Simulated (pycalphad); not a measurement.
Computed with pycalphad from the COST 507 light-alloy database (1999), at 1 atm. These are 1990s assessments: newer ones move some temperatures and phases. Amounts are mole fractions of atoms.

Problem. Compare equilibrium and Scheil-Gulliver solidification of Zr-12.17Al (at.%).

Solution. Both start at the liquidus, 1691 °C. In full equilibrium the last liquid goes at 1534 °C (range 157 K), and at 1477 °C the alloy holds bcc. With no diffusion in the solid (Scheil-Gulliver, steps of 4 K) the liquid lasts to an invariant point at 1376 °C (range 315 K), where the last 0.11 of it freezes; the solid then holds bcc 0.95, AL3ZR5 0.05.

| last step ahead of the change, T (°C) | liquid left there | liquid composition there (at.%) | solids forming below it |
|---|---|---|---|
| 1691 | 1.00 | 12.2 Al | bcc |
| 1376 | 0.11 | 29.8 Al | AL3ZR5 + bcc |
Solids once formed stay as they are in this model, so peritectic reactions do not proceed; the changes are located to one step.
